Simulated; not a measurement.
CH6Si2, SMILES `C[Si][SiH3]` (excited triplet) (charge 0, multiplicity 3). This triplet is an excited state, 0.63 eV above the relaxed singlet at the level frozen-core CCSD(T)/cc-pVTZ // B3LYP-D3(BJ)/def2-TZVP.

These are the program with B3LYP/cc-pVTZ // B3LYP-D3(BJ)/def2-TZVP values and carry that method's errors.

Input for the program:
```yaml
crystal:
  periodic: [false, false, false]
  atoms:
    - { symbol: C, position_ang: [1.867518, -0.038208, 0.125484] }
    - { symbol: Si, position_ang: [0.241309, -0.328372, 1.060947] }
    - { symbol: Si, position_ang: [-1.82344, 0.02213, 0.048651] }
    - { symbol: H, position_ang: [2.720983, -0.266115, 0.766164] }
    - { symbol: H, position_ang: [1.922359, -0.681566, -0.755814] }
    - { symbol: H, position_ang: [1.94819, 1.004306, -0.190916] }
    - { symbol: H, position_ang: [-1.992947, 1.432169, -0.392033] }
    - { symbol: H, position_ang: [-2.867579, -0.295998, 1.049953] }
    - { symbol: H, position_ang: [-2.01639, -0.848345, -1.141405] }
basis:
  gaussian: { orbitals: cc-pVTZ }
hamiltonian:
  xc: b3lyp
magnetization:
  spin_polarized: true
  initial_magnetization: 2
```

Output:

```
Functional definition: B3LYP
1092 factors; their error is unknown
mean field evaluation 1: about -16883.3341 eV, gradient 3.7e1 eV
mean field evaluation 2: about -16876.8887 eV, gradient 4.7e1 eV
mean field evaluation 4: about -16889.8956 eV, gradient 2.0e0 eV
mean field evaluation 8: about -16889.9264 eV, gradient 3.5e-2 eV
mean field evaluation 16: about -16889.9644 eV, gradient 5.1e-5 eV
mean field -16889.96440406 eV, -620.6947434202 hartree, gradient 9.0e-6 eV, S^2 2.003721; 0 other end points of the search recorded, 0 dependent functions left out
reference -16889.96467648 eV, -620.6947534313 hartree; 21, 19 occupied and 161, 163 virtual orbitals, 1092 factors
Total energy: -16889.96467648 eV, -620.6947534313 hartree
```
